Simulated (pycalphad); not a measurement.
**Phase fractions of Zn-31.09Sn (wt.%)**

CALPHAD calculation (pycalphad, COST 507 light-alloy database (1999)), 1 atm. The data set is of 1999 and partly superseded. Amounts are mole fractions of atoms.

```csv
T (K),LIQUID,HCP_ZN,BCT_A5
650,1.000,-,-
630,0.528,0.472,-
610,?,?,-
590,0.346,0.654,-
570,0.310,0.690,-
550,0.284,0.716,-
530,?,?,-
510,0.250,0.750,-
490,0.238,0.762,-
470,-,0.800,0.200
450,-,0.800,0.200
430,-,0.800,0.200
410,-,0.800,0.200
390,-,0.800,0.200
370,-,0.800,0.200
350,-,0.801,0.199
330,-,0.801,0.199
310,-,0.801,0.199
```

### Question
What belongs in the gaps?

### Answer

- 610, LIQUID: 0.403
- 610, HCP_ZN: 0.597
- 530, LIQUID: 0.265
- 530, HCP_ZN: 0.735

HCP_ZN is hcp (Zn); BCT_A5 is bct (Sn).
